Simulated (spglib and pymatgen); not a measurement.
**Pr$_{7}$C$_{3}$I$_{10}$: one structure**

The cell below is in an arbitrary setting: basis, origin, orientation and order of atoms are not standard.

```
Pr7C3I10
1.0
   -9.75674     0.00000     0.00000
    0.36293    10.00171   -13.28334
    5.33055    -0.79058   -13.28334
C I Pr
6 20 14
Direct
  0.03093   0.22647   0.37571
  0.90903   0.39467   0.45991
  0.99123   0.28147   0.61831
  0.86933   0.44967   0.70251
  0.11333   0.11317   0.53441
  0.78693   0.56297   0.54381
  0.97023   0.94377   0.84201
  0.63493   0.09277   0.41001
  0.05783   0.55907   0.14821
  0.51053   0.26057   0.49441
  0.69233   0.68107   0.71641
  0.58373   0.47017   0.10251
  0.45883   0.64337   0.19151
  0.31653   0.20597   0.97571
  0.55743   0.86257   0.79011
  0.78973   0.90347   0.33651
  0.93003   0.73237   0.23621
  0.11053   0.77267   0.74171
  0.34283   0.81357   0.28811
  0.71383   0.29107   0.01731
  0.38973   0.41557   0.58381
  0.26533   0.58337   0.66821
  0.84243   0.11707   0.93001
  0.18643   0.38507   0.06091
  0.44143   0.03277   0.88671
  0.20793   0.99507   0.36181
  0.12573   0.09527   0.88211
  0.17423   0.28917   0.50891
  0.72603   0.38697   0.56931
  0.59203   0.54417   0.64041
  0.25233   0.91747   0.79361
  0.64793   0.75867   0.28461
  0.89573   0.41017   0.10781
  0.05903   0.45367   0.59931
  0.00453   0.26597   0.97041
  0.77453   0.58087   0.19611
  0.84123   0.22247   0.47891
  0.94633   0.06147   0.40241
  0.95393   0.61467   0.67581
  0.30823   0.13197   0.43781
```

**Question.** What is the symmetry of this crystal? Give space group, standard cell and sites.

**Answer.** Triclinic, point group -1, Pearson symbol aP40; the primitive cell holds 40 atoms. Sites, in one of the equivalent choices of origin:

Space group P-1 (No. 2); a = 9.757 Å, b = 11.807 Å, c = 14.024 Å, α = 79.66°, β = 71.60°, γ = 66.07°

```
atom  site  symmetry       x       y       z
----  ----  --------  ------  ------  ------
Pr      2i         1  0.6231  0.0721  0.3592
Pr      2i         1  0.1329  0.2766  0.5867
Pr      2i         1  0.0477  0.4206  0.8339
Pr      2i         1  0.0487  0.8844  0.1758
Pr      2i         1  0.2543  0.0489  0.9209
Pr      2i         1  0.4594  0.2061  0.6926
Pr      2i         1  0.8326  0.2428  0.1002
C       2i         1  0.1679  0.2249  0.7704
C       2i         1  0.2442  0.1116  0.7250
C       2i         1  0.9619  0.0566  0.0226
I       2i         1  0.9298  0.1321  0.3045
I       2i         1  0.3949  0.9225  0.1222
I       2i         1  0.5014  0.2210  0.1699
I       2i         1  0.2828  0.6057  0.0914
I       2i         1  0.0422  0.4346  0.3628
I       2i         1  0.4351  0.3430  0.4797
I       2i         1  0.1437  0.3053  0.0423
I       2i         1  0.2855  0.0470  0.4312
I       2i         1  0.6437  0.5245  0.2245
I       2i         1  0.1861  0.7547  0.3744
```

Coordinates from mp-645425 of the Materials Project (computed, not measured). Analysis: spglib and pymatgen, 0.01 Å.
